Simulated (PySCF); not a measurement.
Gas-phase reaction: 3 CH2CF2 + 2 F2 = C2H6 + 2 C2F5

Method: PySCF energies plus ideal-gas RRHO corrections (1 bar). † marks an energy on the PBE0/def2-TZVP geometry and frequencies; other levels use their own. CCSD(T) freezes the core. Open shells (unrestricted): C2F5 (multiplicity 2); the rest are closed-shell singlets. B3LYP is the form with VWN-RPA correlation. C2F5: computed as isolated molecules; such fragments, hydroxides, amides, oligomers or adducts are transient or little studied in the gas. CCSD(T) isn't extrapolated to the basis-set limit.

```
level               ΔH°(298 K), kJ
------------------  --------------
B3LYP/def2-TZVP†                 …
CCSD(T)/def2-SVP†             -875
PBE0/def2-TZVP                -878
r2SCAN/def2-TZVP†                …
ωB97M-V/def2-TZVP†               …
ωB97X-V/def2-TZVP†            -880
```

**Question.** Complete the blanks.

**Answer.** 
- B3LYP/def2-TZVP†, ΔH°(298 K), kJ: -810
- r2SCAN/def2-TZVP†, ΔH°(298 K), kJ: -885
- ωB97M-V/def2-TZVP†, ΔH°(298 K), kJ: -850
